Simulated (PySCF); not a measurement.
Gas-phase reaction: Si(NH₂)₄ + 4 H = SiH₂(NH₂)₂ + 2 NH₃

Computed with PySCF and rigid-rotor harmonic-oscillator thermochemistry at 1 bar. † marks an energy on the PBE0/def2-TZVP geometry and frequencies; other levels use their own. MP2 freezes the core. 6-31G* has spherical d functions here. Open shells (unrestricted): H (multiplicity 2); the rest are closed-shell singlets. B3LYP is the form with VWN-RPA correlation. Si(NH₂)₄, SiH₂(NH₂)₂: computed as isolated molecules; such fragments, hydroxides, amides, oligomers or adducts are transient or little studied in the gas. MP2 isn't extrapolated to the basis-set limit.

```json
[
 {"level": "B3LYP/6-31G*", "ΔH°(298 K), kJ": "-757"},
 {"level": "BLYP/def2-TZVP†", "ΔH°(298 K), kJ": "…"},
 {"level": "HF/def2-TZVP†", "ΔH°(298 K), kJ": "…"},
 {"level": "MP2/def2-SVP†", "ΔH°(298 K), kJ": "-665"},
 {"level": "PBE/def2-TZVP†", "ΔH°(298 K), kJ": "-717"},
 {"level": "PBE0/def2-TZVP", "ΔH°(298 K), kJ": "-712"},
 {"level": "r2SCAN/def2-TZVP†", "ΔH°(298 K), kJ": "…"}
]
```

**Question.** Fill in the missing entries.

**Answer.** 
- BLYP/def2-TZVP†, ΔH°(298 K), kJ: -762
- HF/def2-TZVP†, ΔH°(298 K), kJ: -551
- r2SCAN/def2-TZVP†, ΔH°(298 K), kJ: -718
